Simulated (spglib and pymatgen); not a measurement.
**CsYbS2 structure problem**

Consider the following.

```
CELL_PARAMETERS angstrom
      4.24648     0.00000     0.00000
     -2.12324     3.67756     0.00000
      0.00000     0.00000    15.71903
ATOMIC_POSITIONS crystal
  Cs 0.66667 0.33333 0.25000
  Cs 0.33333 0.66667 0.75000
  Yb 0.00000 0.00000 0.50000
  Yb 0.00000 0.00000 0.00000
  S  0.66667 0.33333 0.90968
  S  0.33333 0.66667 0.09032
  S  0.33333 0.66667 0.40968
  S  0.66667 0.33333 0.59032
```

Problem. Reduce this cell to its standard setting and name the space group.

Solution. Hexagonal, point group 6/mmm, Pearson symbol hP8; the primitive cell holds 8 atoms. Sites, in one of the equivalent choices of origin:

Space group P6₃/mmc (No. 194); a = 4.2465 Å, b = 4.2465 Å, c = 15.7190 Å, α = 90.00°, β = 90.00°, γ = 120.00°

```csv
atom,site,symmetry,x,y,z
Cs,2d,-6m2,0.6667,0.3333,0.2500
Yb,2a,-3m.,0.0000,0.0000,0.0000
S,4f,3m.,0.3333,0.6667,0.0903
```

Structure: Materials Project mp-1080087, relaxed with DFT. Analysis: spglib and pymatgen, 0.01 Å.
